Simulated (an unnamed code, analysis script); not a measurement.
## Linear Nb chain, spacing 2.823 Å: non-collinear orders: cost of one run

unnamed code; unnamed-code DFT on spinors from a typed pattern of moment directions; PBEsol, PAW default. The cell holds 3 atoms.

input.yaml reads:

```yaml
crystal:
  lattice:
    - [12.0, 0.0, 0.0]
    - [0.0, 12.0, 0.0]
    - [0.0, 0.0, 8.469]
  atoms:
    - { symbol: Nb, position: [0.5, 0.5, 0.0], spin: 1.56, spin_axis: [-0.716769, 0.030758, 0.696632] }
    - { symbol: Nb, position: [0.5, 0.5, 0.3333333333], spin: 1.56, spin_axis: [0.250942, 0.842504, -0.47667] }
    - { symbol: Nb, position: [0.5, 0.5, 0.6666666667], spin: 1.56, spin_axis: [-0.41223, 0.49754, 0.76323] }
kpoints:
  mp_grid: { grid: [1, 1, 13] }
hamiltonian:
  xc: pbesol
scf:
  occupations: { method: fermi_dirac, width: 0.1 }
  max_iter: 120
  convergence: { dr2_threshold: 1.0e-08 }
  lower_state_search: "off"
basis:
  ecutwfc: 420.0
magnetization:
  noncollinear: true
  spin_orbit: true
output:
  hubbard: { sites: [{ species: Nb, l: d }] }
```

Started as:

```console
$ dft run input.yaml --threads 4 --pin off --max-ram 8192MiB --backend cpu --events-out ev --progress --plain --runs-dir out
```

For reference, a run of the same kind (3 atoms, 7 k-points, 48 bands, 23,773 plane waves and two-component spinors; 15 SCF cycles) took 67 s and 4.4 GiB on the same hardware.

**Question.** How long does this run take on 4 threads of Arm Neoverse V2, shared host, and how much memory does it need?

A cutoff of 420 eV is a sphere of radius 10.5 Å⁻¹, so a cell of 1220 Å³ holds about V·G³/6π² = 23,834 plane waves. The run has 13 k-points, 48 bands, 23,773 plane waves and two-component spinors. Taking the work of a cycle as k-points × spins × bands × plane waves, that is 1.9 times the reference, or 2.1 min at the reference's 15 cycles. The run needed 68 SCF cycles, which makes it about 9.4 min. One copy of the wavefunctions takes 0.44 GiB at 16 bytes a coefficient, against 0.24 GiB in the reference; grids, projectors and work arrays come on top. Measured: about 8 min, with a peak of 5.1 GiB. The estimate holds within 25 %.

[Logs and program files are shortened in this print: banners, set-up blocks, solver, clock and traceback lines can be left out without a mark of their own.]

[Logs are printed without paths, hosts, clocks, repeated set-up lines and the standing remarks that a program may print on its own settings, such as how far it seeks lower states.]

[Hosts, paths, dates, database ids (printed as entryN), source tags and the programs' standing remarks are cut or masked in the printed files.]
